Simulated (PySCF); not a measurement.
Gas-phase reaction: 3 SiH₂Cl₂ ⇌ 2 SiHCl₂ + 2 Cl + SiH₄

Computed with PySCF and rigid-rotor harmonic-oscillator thermochemistry at 1 bar. † marks an energy on the PBE0/def2-TZVP geometry and frequencies; other levels use their own. CCSD(T) freezes the core. 6-31G* has spherical d functions here. Open shells (unrestricted): SiHCl₂ (multiplicity 2), Cl (multiplicity 2, electronic degeneracy 6); the rest are closed-shell singlets. Spin-orbit splitting is ignored; it lowers the true energy and changes the entropy of Cl. B3LYP is the form with VWN-RPA correlation. SiHCl₂: computed as isolated molecules; such fragments, hydroxides, amides, oligomers or adducts are transient or little studied in the gas. CCSD(T) isn't extrapolated to the basis-set limit; its ΔH°(298 K) is 836.5 kJ in def2-SVP and 895.7 kJ in def2-TZVPP. The harmonic model lacks anharmonicity and excited electronic states, which grow with temperature; levels with a mode under 35 cm⁻¹ are left out.

```json
[
 {"level": "B3LYP/6-31G*", "ΔE electronic, kJ": "844", "ΔH°(298 K), kJ": "831", "ΔS°(298 K), J/K": "274", "ΔG°(1000 K), kJ": "555"},
 {"level": "CCSD(T)/def2-SVP†", "ΔE electronic, kJ": "849", "ΔH°(298 K), kJ": "837", "ΔS°(298 K), J/K": "274", "ΔG°(1000 K), kJ": "561"},
 {"level": "HF/6-31G*", "ΔE electronic, kJ": "686", "ΔH°(298 K), kJ": "671", "ΔS°(298 K), J/K": "275", "ΔG°(1000 K), kJ": "394"},
 {"level": "M06-2X/def2-TZVP†", "ΔE electronic, kJ": "925", "ΔH°(298 K), kJ": "912", "ΔS°(298 K), J/K": "274", "ΔG°(1000 K), kJ": "636"},
 {"level": "PBE/def2-SVP", "ΔE electronic, kJ": "885", "ΔH°(298 K), kJ": "872", "ΔS°(298 K), J/K": "273", "ΔG°(1000 K), kJ": "597"},
 {"level": "PBE/def2-TZVP†", "ΔE electronic, kJ": "900", "ΔH°(298 K), kJ": "887", "ΔS°(298 K), J/K": "274", "ΔG°(1000 K), kJ": "611"},
 {"level": "PBE0/def2-SVP†", "ΔE electronic, kJ": "886", "ΔH°(298 K), kJ": "874", "ΔS°(298 K), J/K": "274", "ΔG°(1000 K), kJ": "598"},
 {"level": "r2SCAN/def2-TZVP†", "ΔE electronic, kJ": "907", "ΔH°(298 K), kJ": "894", "ΔS°(298 K), J/K": "274", "ΔG°(1000 K), kJ": "619"},
 {"level": "ωB97X-V/def2-TZVP†", "ΔE electronic, kJ": "938", "ΔH°(298 K), kJ": "926", "ΔS°(298 K), J/K": "274", "ΔG°(1000 K), kJ": "650"}
]
```
ΔH° is lowest at HF/6-31G* and highest at ωB97X-V/def2-TZVP†. No reference value is set beside these.
